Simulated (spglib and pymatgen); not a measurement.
```cif
data_Ga12Hf6V4
_chemical_formula_sum 'Hf6 V4 Ga12'
_space_group_name_H-M_alt 'Pmmn :1'
_space_group_IT_number 59
_space_group_name_Hall 'P 2 2ab -1ab'
_cell_length_a 5.38014
_cell_length_b 8.83406
_cell_length_c 7.79632
_cell_angle_alpha 90.000
_cell_angle_beta 90.000
_cell_angle_gamma 90.000
loop_
_space_group_symop_operation_xyz
  'x, y, z'
  '-x, -y, z'
  'x+1/2, -y+1/2, -z'
  '-x+1/2, y+1/2, -z'
  '-x+1/2, -y+1/2, -z'
  'x+1/2, y+1/2, -z'
  '-x, y, z'
  'x, -y, z'
loop_
_atom_site_label
_atom_site_type_symbol
_atom_site_symmetry_multiplicity
_atom_site_Wyckoff_symbol
_atom_site_fract_x
_atom_site_fract_y
_atom_site_fract_z
_atom_site_occupancy
Hf1 Hf 4 e 0.00000 0.28030 0.15540 1
Hf2 Hf 2 a 0.00000 0.00000 0.71757 1
V1 V 4 d 0.25000 0.25000 0.50000 1
Ga1 Ga 4 e 0.50000 0.18771 0.22976 1
Ga2 Ga 2 a 0.00000 0.00000 0.36637 1
Ga3 Ga 2 b 0.00000 0.50000 0.43485 1
Ga4 Ga 4 f 0.23955 0.00000 0.03998 1
```

Problem. Which lines does a powder of this crystal give with Ag Kα radiation (λ = 0.560885 Å)?

Solution. Simulated powder pattern, Ag Kα, λ = 0.560885 Å (kinematic, ideal powder, no thermal factors, no anomalous dispersion; the 30 strongest lines at most, above 1 %, up to 2θ = 30°):

| 2θ (°) | d (Å) | I/Imax (%) | hkl |
|---|---|---|---|
| 4.12 | 7.796 | 13 | (001) |
| 5.50 | 5.845 | 17 | (011) |
| 10.19 | 3.157 | 21 | (102) |
| 10.29 | 3.127 | 46 | (121) |
| 11.97 | 2.690 | 41 | (200) |
| 12.47 | 2.583 | 58 | (130) |
| 12.54 | 2.568 | 47 | (122) |
| 13.18 | 2.444 | 13 | (211) |
| 13.71 | 2.350 | 12 | (032) |
| 13.77 | 2.340 | 38 | (103) |
| 14.24 | 2.262 | 24 | (113) |
| 14.39 | 2.240 | 75 | (023) |
| 14.55 | 2.214 | 56 | (202) |
| 14.59 | 2.209 | 50 | (040) |
| 14.62 | 2.204 | 100 | (221) |
| 14.97 | 2.153 | 47 | (132) |
| 16.55 | 1.949 | 16 | (033)+(004) |
| 18.75 | 1.721 | 14 | (223) |
| 20.11 | 1.606 | 12 | (143) |
| 20.66 | 1.564 | 22 | (242) |
| 21.10 | 1.532 | 12 | (330) |
| 21.14 | 1.529 | 13 | (322) |
| 21.59 | 1.498 | 15 | (105) |
| 22.69 | 1.426 | 17 | (332) |
| 22.94 | 1.410 | 33 | (153)+(144) |
| 24.07 | 1.345 | 19 | (400) |
| 26.44 | 1.226 | 22 | (235) |
| 28.15 | 1.153 | 20 | (423) |
| 28.26 | 1.149 | 14 | (440) |
| 28.67 | 1.133 | 16 | (353)+(344) |

Structure: Materials Project mp-1191713, relaxed with DFT. By spglib and pymatgen, symprec 0.01 Å.
